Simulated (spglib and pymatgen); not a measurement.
Ho$_{2}$Co$_{3}$Ge$_{5}$: a form to analyse

Ho₂Co₃Ge₅: monoclinic, a = 11.0921 Å, b = 11.7094 Å, c = 5.7307 Å, α = 90.00°, β = 119.10°, γ = 90.00°.

Q: Compute d for (132) and (-1 2 3) and their interplanar angle.

A: d(132) = 1.904 Å, d(-1 2 3) = 1.718 Å, angle between normals 22.5°; both lie in the zone [1 -1 1].

Q: Give the spacings of the planes (-1 1 3) and (-1 0 1) and the angle between them.

A: d(-1 1 3) = 1.777 Å, d(-1 0 1) = 5.727 Å, angle between normals 23.4°; both lie in the zone [1 -2 1].

Q: Compute d for (1 -1 1) and (3 -1 3) and their interplanar angle.

A: d(1 -1 1) = 3.584 Å, d(3 -1 3) = 1.248 Å, angle between normals 11.7°; both lie in the zone [-1 0 1].

The structure is the DFT-relaxed one (GGA, GGA+U or r2SCAN) of Materials Project entry mp-1189461. Worked out with spglib and pymatgen to 0.01 Å.
